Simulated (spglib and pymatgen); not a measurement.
Simulated powder pattern, Cu Kα, λ = 1.54184 Å (kinematic, ideal powder, no thermal factors, no anomalous dispersion; the 14 strongest lines at most, above 1 %, up to 2θ = 90°):

```tsv
2θ (°)	I/Imax (%)
23.69	30
25.44	64
27.66	30
30.12	100
30.47	20
33.74	63
44.17	33
46.10	13
48.47	23
53.25	12
55.52	15
56.72	16
58.13	32
80.93	10
```

Problem. Which structure gives this pattern?
A) BaBiClO2, Cmcm (No. 63), a = 5.9940 Å, b = 13.3918 Å, c = 5.7839 Å, α = β = γ = 90.00°
B) Ba8Bi4H2O, I4/mmm (No. 139), a = b = 5.3124 Å, c = 38.7044 Å, α = β = γ = 90.00°
C) Ba8Sb4H2O, I4/mmm (No. 139), a = b = 5.2627 Å, c = 37.9493 Å, α = β = γ = 90.00°
D) Ba2TaBiO6, R-3, hexagonal axes (No. 148), a = b = 6.1513 Å, c = 14.8687 Å, α = β = 90.00°, γ = 120.00°

Solution. B, Ba8Bi4H2O, I4/mmm (No. 139), a = b = 5.3124 Å, c = 38.7044 Å, α = β = γ = 90.00°

Other candidates: Ba2TaBiO6, DFT-relaxed, Materials Project mp-23092; BaBiClO2, DFT-relaxed, Materials Project mp-552806; Ba8Sb4H2O, DFT-relaxed, Materials Project mp-1104424.

Coordinates from mp-865213 of the Materials Project (computed, not measured). (spglib and pymatgen; tolerance 0.01 Å.)
